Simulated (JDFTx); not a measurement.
| Item | Value |
|---|---|
| surface | TiOs(100), Os outermost, slab composition Ti2Os3 |
| bulk | TiOs, Pm-3m, lattice of mp-291 (not re-optimised) |
| slab | 5 atoms in 5 planes, 1x1, 6.2 Å between the outermost planes |
| in-plane cell | 3.085 × 3.085 Å, 9.51 Å² |
| cell height | 22.2 Å |
| sampling | 8×8×1 k mesh, Fermi smearing 0.01 Ha, no spin polarisation |

Whether this polymorph is the ambient one wasn't checked. Neither spin polarisation nor a larger cell was tried.

Method: PBE, GBRV ultrasoft potentials, plane waves to 20/100 Ha, in a modified build of JDFTx. Vacuum. The outer atoms relax from bulk positions, keeping the cell's symmetry; the lattice is not PBE's own optimum in this code, and that strain can shift the moves by a few hundredths of an ångström. Input:

```
lattice \
  5.8291058958 0.0000000000 0.0000000000 \
  0.0000000000 5.8291058958 0.0000000000 \
  0.0000000000 0.0000000000 41.9519199667
coords-type Lattice
ion Os 0.0000000000 0.0000000000 -0.1389472970 1
ion Os 0.0000000000 0.0000000000 0.0000000000 0
ion Os 0.0000000000 0.0000000000 0.1389472970 1
ion Ti 0.5000000000 0.5000000000 -0.0694736490 0
ion Ti 0.5000000000 0.5000000000 0.0694736490 0
ion-species pseudo/os_pbe_v1.2.upf
ion-species pseudo/ti_pbe_v1.4.upf
elec-cutoff 20 100
elec-ex-corr gga-PBE
coulomb-interaction Slab 001
coulomb-truncation-embed 0 0 0
kpoint-folding 8 8 1
elec-smearing Fermi 0.01
lcao-params 10
elec-n-bands 48
electronic-scf nIterations 100 energyDiffThreshold 1e-07
ionic-minimize nIterations 10 energyDiffThreshold 1e-5 knormThreshold 4e-4
dump-name vac.$VAR
dump End State Ecomponents EigStats BandEigs Forces ElecDensity IonicPositions Fillings Kpoints Dtot
```

Q: How far do the free atoms of the upper face move along the normal, and how much energy is released?

A: Os (atom 3) -0.20 Å (positive: outward). The free energy falls by 0.360 eV per cell, 303 mJ/m².
